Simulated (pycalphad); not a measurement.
Source of the numbers: pycalphad with the COST 507 light-alloy database (1999); pressure 1 atm. The database dates from 1999; later assessments differ in places, in temperatures and in the compounds included. Kinetics are ignored, which matters at the lower temperatures.

**Question.** How does the equilibrium phase assembly of Mo-13.03Ti (wt.%) change on cooling from 2827 °C to 227 °C?

**Answer.** 
| T (°C) | phases above | phases below |
|---|---|---|
| 2447.3 | liquid | bcc + liquid |
| 2353.7 | bcc + liquid | bcc |
Changes were sought between steps of 100 K, so a narrower field can be missed.
